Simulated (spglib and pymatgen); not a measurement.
```yaml
crystal:
  lattice:
    - [5.51299, 0.00000, 0.00000]
    - [-2.75649, 4.77439, 0.00000]
    - [0.00000, 0.00000, 3.64893]
  atoms:
    - { symbol: Gd, position: [0.00000, 0.00000, 0.00000] }
    - { symbol: Si, position: [0.66667, 0.33333, 0.00000] }
    - { symbol: Si, position: [0.33333, 0.66667, 0.00000] }
    - { symbol: Rh, position: [0.50000, 0.00000, 0.50000] }
    - { symbol: Rh, position: [0.50000, 0.50000, 0.50000] }
    - { symbol: Rh, position: [0.00000, 0.50000, 0.50000] }
```

### Question
Give the reciprocal lattice vectors (with 2π) and the volume of the Brillouin zone.

### Answer
rows in 1/Å:
```
1.1397  0.6580  0.0000
0.0000  1.3160  0.0000
0.0000  0.0000  1.7219
```

Zone volume 2.583 Å⁻³.

### Question
How many irreducible k-points remain of a Γ-centred 9×9×12 mesh, with time reversal?

### Answer
84 of 972.

The structure is the DFT-relaxed one (GGA, GGA+U or r2SCAN) of Materials Project entry mp-622508. Analysis: spglib and pymatgen, 0.01 Å.
